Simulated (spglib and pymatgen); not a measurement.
**Rb₂LiVCl₆: a form to analyse**

```yaml
crystal:
  lattice:
    - [7.12508, 0.00000, 0.00000]
    - [-3.56254, 6.17050, 0.00000]
    - [0.00000, 0.00000, 6.07622]
  atoms:
    - { symbol: Rb, position: [0.33333, 0.66667, 0.24290] }
    - { symbol: Rb, position: [0.66667, 0.33333, 0.75710] }
    - { symbol: Li, position: [0.00000, 0.00000, 0.00000] }
    - { symbol: V, position: [0.00000, 0.00000, 0.50000] }
    - { symbol: Cl, position: [0.84303, 0.15697, 0.26777] }
    - { symbol: Cl, position: [0.15697, 0.84303, 0.73223] }
    - { symbol: Cl, position: [0.84303, 0.68606, 0.26777] }
    - { symbol: Cl, position: [0.15697, 0.31394, 0.73223] }
    - { symbol: Cl, position: [0.31394, 0.15697, 0.26777] }
    - { symbol: Cl, position: [0.68606, 0.84303, 0.73223] }
```

### Question
Write the same structure as an XYZ file.

### Answer

```xyz
10
Lattice="7.1251 0.0000 0.0000 -3.5625 6.1705 0.0000 0.0000 0.0000 6.0762" Properties=species:S:1:pos:R:3 pbc="T T T"
Rb     0.0000     4.1137     1.4759
Rb     3.5625     2.0568     4.6003
Li     0.0000     0.0000     0.0000
V      0.0000     0.0000     3.0381
Cl     5.4474     0.9686     1.6270
Cl    -1.8849     5.2019     4.4492
Cl     3.5625     4.2333     1.6270
Cl     0.0000     1.9372     4.4492
Cl     1.6776     0.9686     1.6270
Cl     1.8849     5.2019     4.4492
```

Structure: Materials Project mp-1206399, relaxed with DFT. Worked out with spglib and pymatgen to 0.01 Å.
